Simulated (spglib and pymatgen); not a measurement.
BaH2 structure problem

This cell was written in a non-standard basis with a shifted origin.

```xyz
12
Lattice="0.0000 4.1783 -7.8908 6.8428 -4.1783 0.0000 0.0000 0.0000 -7.8908" Properties=species:S:1:pos:R:3 pbc="T T T"
Ba     5.7878    -3.4012    -2.8483
Ba     2.3664     0.7771    -8.5753
Ba     2.5104    -1.3120    -4.6299
Ba     5.9318    -1.3120    -6.7937
H      4.3418    -1.3120    -9.1113
H      3.9564     0.7771    -6.2577
H      3.1564     0.7771   -11.0651
H      1.7205     2.8663   -15.0105
H      0.9204     2.8663   -10.2031
H      6.5778    -3.4012    -8.2492
H      5.1419    -1.3120    -4.3039
H      0.5350     0.7771    -5.1659
```

Question: Reduce this cell to its standard setting and name the space group.

Answer: Orthorhombic, point group mmm, Pearson symbol oP12; the primitive cell holds 12 atoms. Sites, in one of the equivalent choices of origin:

Space group Pnma (No. 62); a = 6.843 Å, b = 4.178 Å, c = 7.891 Å, α = 90.00°, β = 90.00°, γ = 90.00°

| atom | site | symmetry | x | y | z |
|---|---|---|---|---|---|
| Ba | 4c | .m. | 0.2605 | 0.2500 | 0.1129 |
| H | 4c | .m. | 0.0282 | 0.2500 | 0.8192 |
| H | 4c | .m. | 0.1451 | 0.2500 | 0.4284 |

Structure: Materials Project mp-23715, relaxed with DFT. (spglib and pymatgen; tolerance 0.01 Å.)
